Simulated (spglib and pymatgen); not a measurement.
Sr3InNiO6 structure problem

A powder of Sr3InNiO6 is trigonal.

Simulated powder pattern, Co Kα, λ = 1.79026 Å (kinematic, ideal powder, no thermal factors, no anomalous dispersion; the 18 strongest lines at most, above 1 %, up to 2θ = 90°):

```
2θ (°)  I/Imax (%)
------  ----------
21.15           18
30.71           16
34.98           64
37.08          100
37.59          7.3
44.87           29
45.94           19
50.11           29
51.89           35
56.85          9.3
58.48           13
65.48          8.6
66.83           13
67.17          7.2
68.18           26
69.84           16
76.29           10
78.97           11
```

Problem. What lattice and cell parameters give these lines?

Solution. Centring R, a = 9.753 Å, b = 9.753 Å, c = 11.282 Å, α = 90.00°, β = 90.00°, γ = 120.00°. Lines: 21.15° (1 1 -2 0), 30.71° (2 0 -2 2), 34.98° (1 1 -2 3), 37.08° (3 0 -3 0), 37.59° (1 2 -3 2), 44.87° (0 2 -2 4), 45.94° (1 3 -4 1), 50.11° (2 1 -3 4), 51.89° (2 2 -4 3), 56.85° (0006), 58.48° (2 3 -5 2), 65.48° (1 4 -5 3)+(4 1 -5 3), 66.83° (3 3 -6 0), 67.17° (5 0 -5 2), 68.18° (3 2 -5 4), 69.84° (3 0 -3 6)+(0 3 -3 6), 76.29° (0 5 -5 4), 78.97° (6 0 -6 0). The structure behind the pattern has space group R-3c, hexagonal axes (No. 167); the lines alone need not fix it.

Structure: Materials Project mp-884346, relaxed with DFT. (spglib and pymatgen; tolerance 0.01 Å.)
